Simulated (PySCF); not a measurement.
Gas-phase reaction: 2 Cl + C4H8 (isobutene) = 2 CH3Cl + C2H2 (acetylene)

Method: PySCF energies plus ideal-gas RRHO corrections (1 bar). 'Table' is the NASA 1993 thermochemical table (part measured, part estimated). † marks an energy on the PBE0/def2-TZVP geometry and frequencies; other levels use their own. 6-31G* has spherical d functions here. Open shells (unrestricted): Cl (multiplicity 2); the rest are closed-shell singlets. Spin-orbit splitting is ignored; it lowers the true energy and changes the entropy of Cl.

HF/6-31G* gives ΔH°(298 K) = -2.4 kJ.

Problem. What does M06-2X/def2-TZVP† give, and where does the table lie?

Solution. M06-2X/def2-TZVP†: -167.0 kJ. Table: -161.2 kJ.
